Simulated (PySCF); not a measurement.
Gas-phase reaction: 2 F + 4 HBO2 ⇌ 2 BF(OH)2 + B2O2 + 2 O

Method: PySCF energies plus ideal-gas RRHO corrections (1 bar). † marks an energy on the PBE0/def2-TZVP geometry and frequencies; other levels use their own. CCSD(T) freezes the core. 6-31G* has spherical d functions here. Open shells (unrestricted): F (multiplicity 2), O (multiplicity 3); the rest are closed-shell singlets. Spin-orbit splitting is ignored; it lowers the true energy and changes the entropy of F, O. B3LYP is the form with VWN-RPA correlation. BF(OH)2: computed as isolated molecules; such fragments, hydroxides, amides, oligomers or adducts are transient or little studied in the gas. CCSD(T) isn't extrapolated to the basis-set limit. Warning, large T1 diagnostic: B2O2 (CCSD(T)/def2-SVP†).

| level | ΔH°(298 K), kJ |
|---|---|
| B3LYP/6-31G* | (withheld) |
| BLYP/def2-TZVP† | 38 |
| CCSD(T)/def2-SVP† | -60 |
| HF/6-31G* | -221 |
| PBE/def2-TZVP† | (withheld) |
| PBE0/def2-QZVP† | (withheld) |
| PBE0/def2-SVP† | -43 |
| PBE0/def2-TZVP | -26 |
| r2SCAN/def2-TZVP† | (withheld) |
| ωB97M-V/def2-TZVP† | -18 |
| ωB97X-V/def2-TZVP† | -33 |

What belongs in the gaps?


- B3LYP/6-31G*, ΔH°(298 K), kJ: -46
- PBE/def2-TZVP†, ΔH°(298 K), kJ: 20
- PBE0/def2-QZVP†, ΔH°(298 K), kJ: -20
- r2SCAN/def2-TZVP†, ΔH°(298 K), kJ: -22
